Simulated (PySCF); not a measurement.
Gas-phase reaction: 2 BHCl₂ + 4 HO₂ ⇌ 2 BCl + 3 H₂O₂ + 2 ClO

Method: PySCF energies (xtb for GFN2) plus ideal-gas RRHO corrections (1 bar). S°(298 K) at PBE0/def2-TZVP differs from the NASA 1993 table for H₂O₂ (-8 J/mol/K); whether the harmonic model or the table's entry is off was not settled. † marks an energy on the PBE0/def2-TZVP geometry and frequencies; other levels use their own. 6-31G* has spherical d functions here. Open shells (unrestricted): HO₂ (multiplicity 2), ClO (multiplicity 2, electronic degeneracy 4); the rest are closed-shell singlets. GFN2 has no spin-polarisation term. Spin-orbit splitting is ignored; it lowers the true energy and changes the entropy of ClO. B3LYP is the form with VWN-RPA correlation. No R ln 2 is added for the mirror-image form of H₂O₂. The harmonic model lacks anharmonicity and excited electronic states, which grow with temperature; levels with a mode under 35 cm⁻¹ are left out. Internal rotation in H₂O₂ is treated as a harmonic vibration of one conformer, which makes the entropy rough. Warning, point group unlike the PBE0 one: H₂O₂ (GFN2-xTB).

ΔH° and ΔS° at 298 K: B3LYP/6-31G* 783 kJ, 113 J/K; BLYP/def2-TZVP† 651 kJ, 110 J/K; GFN2-xTB 340 kJ, 112 J/K.

**Question.** With the heat capacities included, give log10 K (1 bar) at 500, 800, 1200, 1600, 2500 K from B3LYP/6-31G*, BLYP/def2-TZVP†, GFN2-xTB.

**Answer.** 
```tsv
T (K)	B3LYP/6-31G*	BLYP/def2-TZVP†	GFN2-xTB
500	-75.8	-62.2	-29.7
800	-45.0	-36.6	-16.3
1200	-27.8	-22.3	-8.8
1600	-19.3	-15.2	-5.1
2500	-10.0	-7.5	-1.1
```
